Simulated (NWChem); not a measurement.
```tsv
	SMILES	formula	geometry optimised at
A	C(B(F)F)=C	C2H3BF2	PBE0/def2-SVP
B	[CH3][Hf](=[O])[CH3]	C2H6HfO	PBE0/def2-SVP
C	[CH3][Ti]([CH3])=[O]	C2H6OTi	PBE0/def2-SVP
D	C=[CH][Al]([F])[F]	C2H3AlF2	PBE0/def2-SVP
```

### Question
Rank by lowest singlet excitation energy, lowest first, as NWChem gives it at PBE/def2-SVPD, TDA; def2 core potentials past Kr. Flexible species stand in one conformer each, which need not be the lowest.

### Answer
C (2.71 eV), B (3.17 eV), D (5.73 eV), A (6.11 eV)
